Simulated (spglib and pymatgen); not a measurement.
Space group P6₃/mcm (No. 193); a = 9.824 Å, b = 9.824 Å, c = 6.717 Å, α = 90.00°, β = 90.00°, γ = 120.00°

```json
[
 {"atom": "La", "site": "4d", "symmetry": "3.2", "x": "0.3333", "y": "0.6667", "z": "0.0000"},
 {"atom": "La", "site": "6g", "symmetry": "m2m", "x": "0.2594", "y": "0.2594", "z": "0.2500"},
 {"atom": "Cu", "site": "2b", "symmetry": "-3.m", "x": "0.0000", "y": "0.0000", "z": "0.0000"},
 {"atom": "Bi", "site": "6g", "symmetry": "m2m", "x": "0.6155", "y": "0.6155", "z": "0.2500"}
]
```

Decompose the zone-centre vibrations into irreducible representations and say which are IR or Raman active.

Point group 6/mmm, 18 atoms in the primitive cell, 54 modes. Γ = 2A1g + 3A2g + B1g + 2B2g + 3E1g + 5E2g + 4A2u + 4B1u + 2B2u + 6E1u + 4E2u. Acoustic: A2u + E1u. IR active: 3A2u + 5E1u. Raman active: 2A1g + 3E1g + 5E2g. Silent: 3A2g + B1g + 2B2g + 4B1u + 2B2u + 4E2u. (Labels as in phonopy's character tables, standard setting.)

The structure is the DFT-relaxed one (GGA, GGA+U or r2SCAN) of Materials Project entry mp-1189076. Analysis: spglib and pymatgen, 0.01 Å.
